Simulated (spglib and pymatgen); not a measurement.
Space group C2/m (No. 12); a = 7.5174 Å, b = 14.0631 Å, c = 5.9396 Å, α = 90.00°, β = 108.19°, γ = 90.00°

```json
[
 {"atom": "Co", "site": "2a", "symmetry": "2/m", "x": "0.0000", "y": "0.0000", "z": "0.0000"},
 {"atom": "Co", "site": "4h", "symmetry": "2", "x": "0.5000", "y": "0.3718", "z": "0.5000"},
 {"atom": "Se", "site": "8j", "symmetry": "1", "x": "0.3436", "y": "0.1603", "z": "0.2245"},
 {"atom": "Cl", "site": "4i", "symmetry": "m", "x": "0.2027", "y": "0.0000", "z": "0.7475"},
 {"atom": "O", "site": "4h", "symmetry": "2", "x": "0.5000", "y": "0.1106", "z": "0.5000"},
 {"atom": "O", "site": "8j", "symmetry": "1", "x": "0.1386", "y": "0.1080", "z": "0.2370"},
 {"atom": "O", "site": "8j", "symmetry": "1", "x": "0.3136", "y": "0.2754", "z": "0.2864"}
]
```

Problem. Do the factor-group analysis of the Γ-point phonons.

Solution. Point group 2/m, 19 atoms in the primitive cell, 57 modes. Γ = 13Ag + 14Bg + 13Au + 17Bu. Acoustic: Au + 2Bu. IR active: 12Au + 15Bu. Raman active: 13Ag + 14Bg. Silent: none. (Labels as in phonopy's character tables, standard setting.)

Problem. Which tensor components does the point group allow?

Solution. 
```
Quantity                                                                                                    Result
------------------------  ----------------------------------------------------------------------------------------
Point group                                                                                                    2/m
Centre of inversion                                                                                            yes
Chiral (Sohncke) group                                                                                          no
Spontaneous polarisation                                                                                 forbidden
Dielectric tensor                                                       4 independent; non-zero ε11, ε22, ε33, ε13
Piezoelectric tensor                                                                                      all zero
Elastic tensor            13 independent; non-zero C11, C12, C13, C15, C22, C23, C25, C33, C35, C44, C46, C55, C66
```

(Cartesian frame: b along y, a along x; Voigt indices.)

Coordinates from mp-1105151 of the Materials Project (computed, not measured). By spglib and pymatgen, symprec 0.01 Å.
